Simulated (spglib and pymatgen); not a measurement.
**TbVO3 in Pnma**

Space group Pnma (No. 62); a = 5.676 Å, b = 7.563 Å, c = 5.275 Å, α = 90.00°, β = 90.00°, γ = 90.00°

| atom | site | symmetry | x | y | z |
|---|---|---|---|---|---|
| Tb | 4c | .m. | 0.4304 | 0.2500 | 0.4808 |
| V | 4b | -1 | 0.0000 | 0.0000 | 0.5000 |
| O | 8d | 1 | 0.1911 | 0.0556 | 0.1957 |
| O | 4c | .m. | 0.0417 | 0.2500 | 0.6116 |

The cell is strained by +2 % along [110]; perpendicular directions and fractional coordinates are kept.

**Question.** Give the symmetry of the changed crystal and its independent sites.

**Answer.** Monoclinic, point group 2/m (order 4, from 8), Pearson symbol mP20. (No energy is implied.) Sites in one of the equivalent settings:

Space group P2₁/c (No. 14); a = 7.6601 Å, b = 5.2754 Å, c = 5.7172 Å, α = γ = 90.00°, β = 91.09°

| atom | site | symmetry | x | y | z |
|---|---|---|---|---|---|
| Tb | 4e | 1 | 0.2500 | 0.9808 | 0.0696 |
| V | 2c | -1 | 0.0000 | 0.0000 | 0.5000 |
| V | 2d | -1 | 0.5000 | 0.0000 | 0.5000 |
| O | 4e | 1 | 0.0556 | 0.6957 | 0.3089 |
| O | 4e | 1 | 0.5556 | 0.1957 | 0.1911 |
| O | 4e | 1 | 0.2500 | 0.1116 | 0.4583 |

The structure is the DFT-relaxed one (GGA, GGA+U or r2SCAN) of Materials Project entry mp-554811. (spglib and pymatgen; tolerance 0.01 Å.)
